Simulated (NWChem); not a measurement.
```json
[
 {"": "A", "SMILES": "[SiH3][GeH2][SiH3]", "formula": "GeSi2H8", "geometry optimised at": "PBE0/def2-SVP"},
 {"": "B", "SMILES": "O=CC[SiH3]", "formula": "C2H6OSi", "geometry optimised at": "PBE0/def2-SVP"},
 {"": "C", "SMILES": "C=C=C(F)Br", "formula": "C3H2BrF", "geometry optimised at": "PBE0/def2-SVP"},
 {"": "D", "SMILES": "[Si@@H](OC#N)(Cl)F", "formula": "CHClFNOSi", "geometry optimised at": "PBE0/def2-SVP"}
]
```

Question: Rank by dipole moment, lowest first, as NWChem gives it at PBE0/6-311G**. Flexible species stand in one conformer each, which need not be the lowest.

Answer: A (0.01 D), C (1.94 D), B (2.65 D), D (3.63 D)
